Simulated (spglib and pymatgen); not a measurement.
Total pair distribution g(r) of the ideal crystal, all pairs weighted alike, broadened by a Gaussian of σ = 0.08 Å:

```
r (Å) | g(r)
      2.2 |  0.00
      2.3 |  0.01
      2.4 | ### 0.40
      2.5 | ################### 2.54
      2.6 | ############################## 4.12
      2.7 | ############### 2.10
      2.8 | ###### 0.89
      2.9 | ## 0.24
      3.0 |  0.04
      3.1 | ## 0.28
      3.2 | ####### 0.97
      3.3 | ###### 0.82
      3.4 | ### 0.44
      3.5 | ########### 1.47
      3.6 | ########################### 3.68
      3.7 | ############################ 3.81
      3.8 | ######### 1.25
      3.9 | # 0.15
      4.0 | # 0.16
      4.1 | # 0.19
      4.2 | #### 0.57
      4.3 | ########## 1.33
      4.4 | ####### 0.96
      4.5 | ##### 0.64
      4.6 | ####### 0.91
      4.7 | ###### 0.80
      4.8 | ## 0.31
      4.9 |  0.05
      5.0 | # 0.20
      5.1 | ###### 0.84
      5.2 | ######## 1.03
      5.3 | ### 0.48
      5.4 | ##### 0.65
      5.5 | ########## 1.38
      5.6 | ########## 1.31
      5.7 | ########### 1.55
      5.8 | ################ 2.21
      5.9 | ########### 1.53
      6.0 | ####### 0.93
```

**Question.** To which candidate does the pair distribution belong?
(A) Sc2Te3, P-1 (No. 2), a = 7.1890 Å, b = 7.1898 Å, c = 13.8479 Å, α = 94.93°, β = 94.99°, γ = 119.99°
(B) Sc7Cl12, R-3, hexagonal axes (No. 148), a = b = 13.0714 Å, c = 9.0055 Å, α = β = 90.00°, γ = 120.00°
(C) Sc3As2, P4/m (No. 83), a = b = 10.3641 Å, c = 3.8690 Å, α = β = γ = 90.00°
(D) SnCl4, P2₁/c (No. 14), a = 9.9677 Å, b = 6.7874 Å, c = 10.0888 Å, α = γ = 90.00°, β = 102.99°

**Answer.** B, Sc7Cl12, R-3, hexagonal axes (No. 148), a = b = 13.0714 Å, c = 9.0055 Å, α = β = 90.00°, γ = 120.00°

Other candidates: SnCl4, DFT-relaxed, Materials Project mp-29866; Sc3As2, DFT-relaxed, Materials Project mp-1105852; Sc2Te3, DFT-relaxed, Materials Project mp-685069.

Coordinates from mp-23186 of the Materials Project (computed, not measured). Analysis: spglib and pymatgen, 0.01 Å.
